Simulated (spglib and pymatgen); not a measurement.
Space group P4/mbm (No. 127); a = b = 7.423 Å, c = 6.392 Å, α = β = γ = 90.00°

| atom | site | symmetry | x | y | z |
|---|---|---|---|---|---|
| Rb | 2a | 4/m.. | 0.0000 | 0.0000 | 0.0000 |
| Rb | 4h | m.2m | 0.3273 | 0.1727 | 0.5000 |
| Pd | 2d | m.mm | 0.0000 | 0.5000 | 0.0000 |
| F | 8k | ..m | 0.1345 | 0.3655 | 0.2133 |
| F | 2b | 4/m.. | 0.5000 | 0.5000 | 0.5000 |

The cell is strained by +3 % along [100]; perpendicular directions and fractional coordinates are kept.

### Question
Give the symmetry of the changed crystal and its independent sites.

### Answer
Orthorhombic, point group mmm (order 8, from 16), Pearson symbol oP18. Geometry alone; nothing is said of energy. Sites in one of the equivalent settings:

Space group Pbam (No. 55); a = 7.4228 Å, b = 7.6454 Å, c = 6.3920 Å, α = β = γ = 90.00°

```tsv
atom	site	symmetry	x	y	z
Rb	2a	..2/m	0.0000	0.0000	0.0000
Rb	4h	..m	0.1727	0.3273	0.5000
Pd	2c	..2/m	0.0000	0.5000	0.0000
F	8i	1	0.3655	0.1345	0.2133
F	2b	..2/m	0.5000	0.5000	0.5000
```

Structure: Materials Project mp-8201, relaxed with DFT. Worked out with spglib and pymatgen to 0.01 Å.
